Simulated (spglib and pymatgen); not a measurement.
Simulated powder pattern, Co Kα, λ = 1.79026 Å (kinematic, ideal powder, no thermal factors, no anomalous dispersion; the 14 strongest lines at most, above 1 %, up to 2θ = 90°):

```json
[
 {"2θ (°)": "29.99", "I/Imax (%)": "22"},
 {"2θ (°)": "31.67", "I/Imax (%)": "24"},
 {"2θ (°)": "39.24", "I/Imax (%)": "47"},
 {"2θ (°)": "39.59", "I/Imax (%)": "15"},
 {"2θ (°)": "40.93", "I/Imax (%)": "100"},
 {"2θ (°)": "42.39", "I/Imax (%)": "13"},
 {"2θ (°)": "46.53", "I/Imax (%)": "15"},
 {"2θ (°)": "47.24", "I/Imax (%)": "35"},
 {"2θ (°)": "49.68", "I/Imax (%)": "15"},
 {"2θ (°)": "50.69", "I/Imax (%)": "33"},
 {"2θ (°)": "52.31", "I/Imax (%)": "19"},
 {"2θ (°)": "75.82", "I/Imax (%)": "13"},
 {"2θ (°)": "77.66", "I/Imax (%)": "12"},
 {"2θ (°)": "88.70", "I/Imax (%)": "13"}
]
```

To which candidate does the pattern belong?
A. YbZnSn, P6₃mc (No. 186), a = b = 4.6619 Å, c = 7.4560 Å, α = β = 90.00°, γ = 120.00°
B. Yb(SiPt)2, I4/mmm (No. 139), a = b = 4.2313 Å, c = 9.8083 Å, α = β = γ = 90.00°
C. YbZnPt, Pnma (No. 62), a = 7.0941 Å, b = 4.1825 Å, c = 7.9269 Å, α = β = γ = 90.00°
D. Yb2Ge6Pt, Amm2 (No. 38), a = 4.2852 Å, b = 3.9077 Å, c = 22.4723 Å, α = β = γ = 90.00°

C, YbZnPt, Pnma (No. 62), a = 7.0941 Å, b = 4.1825 Å, c = 7.9269 Å, α = β = γ = 90.00°

Other candidates: Yb(SiPt)2, DFT-relaxed, Materials Project mp-4936; Yb2Ge6Pt, DFT-relaxed, Materials Project mp-1092256; YbZnSn, DFT-relaxed, Materials Project mp-11831.

Structure: Materials Project mp-13026, relaxed with DFT. By spglib and pymatgen, symprec 0.01 Å.
